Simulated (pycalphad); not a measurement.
CALPHAD calculation (pycalphad, COST 507 light-alloy database (1999)), 1 atm. The data set is of 1999 and partly superseded. Amounts are mole fractions of atoms. Diffusion is slow at the low end, where real alloys seldom reach equilibrium.

### Question
Give the equilibrium state of Cr-11.85Al (wt.%) at 500 K.

### Answer
```
T = 500.00 K, P = 101325 Pa, N = 1 mol of atoms
G = -22353 J/mol, H = -1906 J/mol, S = 40.89 J/(mol K)  (SER reference)
chemical potentials (J/mol): Cr -15941, Al -47113
phase             fraction      x(Cr)      x(Al)
BCC_A2              0.9175     0.8058     0.1942
ALCR2               0.0825     0.6667     0.3333
```

### Question
Give the equilibrium state of Cr-11.85Al (wt.%) at 2100 K.

### Answer
```
T = 2100.00 K, P = 101325 Pa, N = 1 mol of atoms
G = -132246 J/mol, H = 75292 J/mol, S = 98.83 J/(mol K)  (SER reference)
chemical potentials (J/mol): Cr -119475, Al -181562
phase             fraction      x(Cr)      x(Al)
LIQUID              0.7843     0.7808     0.2192
BCC_A2              0.2157     0.8434     0.1566
```

Database names, with the compositions (at.%) that they take in these runs: ALCR2: Cr 67 Al 33. BCC_A2 is bcc.
